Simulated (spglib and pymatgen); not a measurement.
Sr₂B₄Rh₅ in Fmmm

Space group Fmmm (No. 69); a = 5.542 Å, b = 10.078 Å, c = 11.261 Å, α = β = γ = 90.00°

```tsv
atom	site	symmetry	x	y	z
Sr	8i	mm2	0.0000	0.0000	0.1438
B	16m	m..	0.0000	0.3354	0.1284
Rh	4b	mmm	0.5000	0.5000	0.5000
Rh	8e	..2/m	0.2500	0.2500	0.0000
Rh	8f	222	0.2500	0.2500	0.2500
```

**Question.** Describe the stacking of atomic layers parallel to (011) and the surface mesh of an ideal cut.

**Answer.** Surface mesh 5.542 Å × 7.556 Å, angle 90.0°, area 41.87 Å². The stacking repeats (up to a lateral shift) every 3.755 Å. Layers (atoms within 0.1 Å grouped), per mesh:

```json
[
 {"layer": "1", "height (Å)": "0.00", "atoms": "B", "gap to next (Å)": "0.27"},
 {"layer": "2", "height (Å)": "0.27", "atoms": "Rh3", "gap to next (Å)": "0.27"},
 {"layer": "3", "height (Å)": "0.54", "atoms": "B", "gap to next (Å)": "0.81"},
 {"layer": "4", "height (Å)": "1.35", "atoms": "Sr", "gap to next (Å)": "0.48"},
 {"layer": "5", "height (Å)": "1.83", "atoms": "B", "gap to next (Å)": "0.32"},
 {"layer": "6", "height (Å)": "2.15", "atoms": "Rh2", "gap to next (Å)": "0.32"},
 {"layer": "7", "height (Å)": "2.47", "atoms": "B", "gap to next (Å)": "0.48"},
 {"layer": "8", "height (Å)": "2.95", "atoms": "Sr", "gap to next (Å)": "0.81"}
]
```

Coordinates from mp-8896 of the Materials Project (computed, not measured). Worked out with spglib and pymatgen to 0.01 Å.
